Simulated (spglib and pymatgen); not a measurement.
## Zn3Rh: one structure

Zn3Rh: tetragonal, a = 3.6673 Å, b = 3.6673 Å, c = 8.0409 Å, α = 90.00°, β = 90.00°, γ = 90.00°.

Task: Compute d for (1 -1 2) and (-1 1 0) and their interplanar angle.

Result: d(1 -1 2) = 2.179 Å, d(-1 1 0) = 2.593 Å, angle between normals 147.2°; both lie in the zone [-1 -1 0].

Task: Compute d for (323) and (-1 2 1) and their interplanar angle.

Result: d(323) = 0.951 Å, d(-1 2 1) = 1.607 Å, angle between normals 79.4°; both lie in the zone [-2 -3 4].

Task: Give the spacings of the planes (3 -1 3) and (231) and the angle between them.

Result: d(3 -1 3) = 1.064 Å, d(231) = 1.009 Å, angle between normals 73.2°; both lie in the zone [-10 3 11].

Structure: Materials Project mp-865342, relaxed with DFT. (spglib and pymatgen; tolerance 0.01 Å.)
